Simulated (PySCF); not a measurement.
1,1-difluoropropane (C3H6F2), SMILES CCC(F)F. Atoms are numbered in the order given.

```xyz
11

C     -1.7075    -0.4822     0.0000
C     -0.8131     0.7560     0.0000
C      0.6621     0.4193     0.0000
F      0.9811    -0.3246    -1.0983
F      0.9811    -0.3246     1.0983
H     -1.5159    -1.1005     0.8895
H     -2.7700    -0.1976     0.0000
H     -1.5159    -1.1005    -0.8895
H     -1.0086     1.3841    -0.8851
H     -1.0086     1.3841     0.8851
H      1.3104     1.3142     0.0000
```

Geometry optimised at B3LYP-D3(BJ)/def2-SVP. One conformer was computed; it need not be the lowest.

Level of theory: PBE0/def2-TZVP run with PySCF.

Symmetry labels are those of the subgroup Cs that the program uses (full group Cs).

Computed valence orbital energies around the gap with their symmetry:
| orbital | symmetry | energy (eV) |
|---|---|---|
| HOMO−7 | A" | -12.89 |
| HOMO−6 | A' | -11.81 |
| HOMO−5 | A" | -11.75 |
| HOMO−4 | A' | -11.33 |
| HOMO−3 | A" | -11.29 |
| HOMO−2 | A' | -10.34 |
| HOMO−1 | A" | -10.02 |
| HOMO | A' | -9.38 |
| LUMO | A' | 1.25 |
| LUMO+1 | A' | 1.99 |
| LUMO+2 | A" | 2.67 |
| LUMO+3 | A' | 2.75 |
